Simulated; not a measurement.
C$_{3}$H$_{7}$Se (SMILES [CH2][Se]CC), doublet, geometry from GFN2-xTB; HF/def2-SVP.

The input:
Input for the program:
```yaml
crystal:
  periodic: [false, false, false]
  atoms:
    - {symbol: C, position_ang: [1.46877991, -0.25432822, 0.86543872]}
    - {symbol: Se, position_ang: [0.41554163, -0.05376735, -0.61628463]}
    - {symbol: C, position_ang: [-1.18084504, 0.70970004, 0.26603329]}
    - {symbol: C, position_ang: [-1.83270670, -0.28399749, 1.20658557]}
    - {symbol: H, position_ang: [2.42848559, -0.71064755, 0.70009780]}
    - {symbol: H, position_ang: [1.39865856, 0.49501331, 1.63641543]}
    - {symbol: H, position_ang: [-0.84408946, 1.60160783, 0.79823436]}
    - {symbol: H, position_ang: [-1.85627806, 1.00627080, -0.53722433]}
    - {symbol: H, position_ang: [-1.11878517, -0.61767372, 1.95705468]}
    - {symbol: H, position_ang: [-2.67868228, 0.18014769, 1.71073362]}
    - {symbol: H, position_ang: [-2.18909363, -1.15487441, 0.66002031]}
basis:
  gaussian:
    orbitals: def2-SVP
hamiltonian:
  xc: hf
magnetization: {spin_polarized: true, initial_magnetization: 1}
```

Output, abridged:

```
Functional definition: HF
1110 factors; integrals over basis functions are off by at most 1.2e-3 eV
mean field evaluation 1: about -68490.5136 eV, gradient 2.0e1 eV
mean field evaluation 2: about -68490.5805 eV, gradient 2.0e1 eV
mean field evaluation 4: about -68493.2048 eV, gradient 3.0e0 eV
mean field evaluation 8: about -68493.3976 eV, gradient 3.1e-1 eV
mean field -68493.40098567 eV, -2517.0860597288 hartree, gradient 2.3e-5 eV, S^2 0.767131; 0 other end points of the search recorded, 0 dependent functions left out
reference -68493.40098567 eV, -2517.0860597288 hartree; 30, 29 occupied and 79, 80 virtual orbitals, 1110 factors
Total energy: -68493.40098567 eV, -2517.0860597288 hartree
```
